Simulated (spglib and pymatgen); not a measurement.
## LiNiF₃: a form to analyse

This cell was written in a non-standard basis with a shifted origin.

```cif
data_F6Li2Ni2
_chemical_formula_sum 'F6 Li2 Ni2'
_space_group_name_H-M_alt 'P 1'
_space_group_IT_number 1
_cell_length_a 5.04925
_cell_length_b 5.04925
_cell_length_c 7.42814
_cell_angle_alpha 47.176
_cell_angle_beta 132.824
_cell_angle_gamma 120.000
loop_
_space_group_symop_operation_xyz
  'x, y, z'
loop_
_atom_site_label
_atom_site_type_symbol
_atom_site_fract_x
_atom_site_fract_y
_atom_site_fract_z
_atom_site_occupancy
F1 F 0.37960 0.96787 0.81343 1
F2 F 0.00847 0.00751 0.27693 1
F3 F 0.63106 0.29861 0.27693 1
F4 F 0.00219 0.25897 0.81343 1
F5 F 0.33996 0.63010 0.27693 1
F6 F 0.67070 0.63638 0.81343 1
Li1 Li 0.10087 0.53769 0.93850 1
Li2 Li 0.90978 0.72878 0.15186 1
Ni1 Ni 0.50533 0.13324 0.04518 1
Ni2 Ni 0.50533 0.13324 0.54518 1
```

Problem. Determine the space group and list the independent atoms.

Solution. Trigonal, point group -3, Pearson symbol hR10; the primitive cell holds 10 atoms. Sites, in one of the equivalent choices of origin:

Space group R-3, hexagonal axes (No. 148); a = 5.0493 Å, b = 5.0493 Å, c = 13.8078 Å, α = 90.00°, β = 90.00°, γ = 120.00°

```tsv
atom	site	symmetry	x	y	z
Li	6c	3.	0.0000	0.0000	0.2978
Ni	3a	-3.	0.0000	0.0000	0.0000
Ni	3b	-3.	0.0000	0.0000	0.5000
F	18f	1	0.0288	0.3486	0.0773
```

Coordinates from mp-758501 of the Materials Project (computed, not measured). By spglib and pymatgen, symprec 0.01 Å.
